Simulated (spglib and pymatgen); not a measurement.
Space group Pnma (No. 62); a = 7.1776 Å, b = 4.2559 Å, c = 7.9124 Å, α = 90.00°, β = 90.00°, γ = 90.00°

| atom | site | symmetry | x | y | z |
|---|---|---|---|---|---|
| Yb | 4c | .m. | 0.0271 | 0.2500 | 0.6772 |
| Al | 4c | .m. | 0.1415 | 0.2500 | 0.0639 |
| Pd | 4c | .m. | 0.2829 | 0.2500 | 0.3816 |

### Question
Expand the sites to the full conventional cell.

### Answer
12 atoms, in fractional coordinates:

```
atom       x       y       z
----  ------  ------  ------
Yb    0.0271  0.2500  0.6772
Yb    0.4729  0.7500  0.1772
Yb    0.5271  0.2500  0.8228
Yb    0.9729  0.7500  0.3228
Al    0.1415  0.2500  0.0639
Al    0.3585  0.7500  0.5639
Al    0.6415  0.2500  0.4361
Al    0.8585  0.7500  0.9361
Pd    0.2171  0.7500  0.8816
Pd    0.2829  0.2500  0.3816
Pd    0.7171  0.7500  0.6184
Pd    0.7829  0.2500  0.1184
```

The structure is the DFT-relaxed one (GGA, GGA+U or r2SCAN) of Materials Project entry mp-569338. (spglib and pymatgen; tolerance 0.01 Å.)
